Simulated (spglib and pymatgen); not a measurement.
Ba2CdMoO6 in Fm-3m

Space group Fm-3m (No. 225); a = 8.475 Å, b = 8.475 Å, c = 8.475 Å, α = 90.00°, β = 90.00°, γ = 90.00°

| atom | site | symmetry | x | y | z |
|---|---|---|---|---|---|
| Ba | 8c | -43m | 0.2500 | 0.2500 | 0.2500 |
| Cd | 4b | m-3m | 0.5000 | 0.5000 | 0.5000 |
| Mo | 4a | m-3m | 0.0000 | 0.0000 | 0.0000 |
| O | 24e | 4m.m | 0.0000 | 0.0000 | 0.2300 |

How many optical modes are there at Γ, of which symmetry, and which show in IR and Raman spectra?

Point group m-3m, 10 atoms in the primitive cell, 30 modes. Γ = A1g + Eg + T1g + 2T2g + 5T1u + T2u. Acoustic: T1u. IR active: 4T1u. Raman active: A1g + Eg + 2T2g. Silent: T1g + T2u. (Labels as in phonopy's character tables, standard setting.)

Structure: Materials Project mp-1207118, relaxed with DFT. (spglib and pymatgen; tolerance 0.01 Å.)
